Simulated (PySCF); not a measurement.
Gas-phase reaction: SnH4 + 2 N = SnH2 + N2H2

Energies from PySCF (xtb for GFN2), thermal terms from the rigid-rotor harmonic-oscillator model, ideal gas at 1 bar. † marks an energy on the PBE0/def2-TZVP geometry and frequencies; other levels use their own. MP2 freezes the core. Open shells (unrestricted): N (multiplicity 4); the rest are closed-shell singlets. GFN2 has no spin-polarisation term. B3LYP is the form with VWN-RPA correlation. Sn: scalar-relativistic def2 core potential, no spin-orbit coupling. SnH2: computed as isolated molecules; such fragments, hydroxides, amides, oligomers or adducts are transient or little studied in the gas. MP2 isn't extrapolated to the basis-set limit; its ΔH°(298 K) is -575.1 kJ in def2-SVP and -635.4 kJ in def2-TZVPP. The harmonic model lacks anharmonicity and excited electronic states, which grow with temperature; levels with a mode under 35 cm⁻¹ are left out.

```csv
level,"ΔE electronic, kJ","ΔH°(298 K), kJ","ΔS°(298 K), J/K","ΔG°(1800 K), kJ"
B3LYP/def2-TZVP†,-716,-687,-88,-490
GFN2-xTB,-1465,-1443,-86,-1254
HF/def2-TZVP†,-183,-154,-88,43
MP2/def2-SVP†,-604,-575,-88,-378
PBE/def2-SVP,-789,-762,-88,-565
PBE0/def2-QZVP†,-699,-671,-88,-474
PBE0/def2-SVP†,-697,-668,-88,-472
LDA/def2-TZVP†,-884,-856,-88,-659
ωB97M-V/def2-TZVP†,-697,-668,-88,-472
```
ΔH° is lowest at GFN2-xTB and highest at HF/def2-TZVP†. No reference value is set beside these.
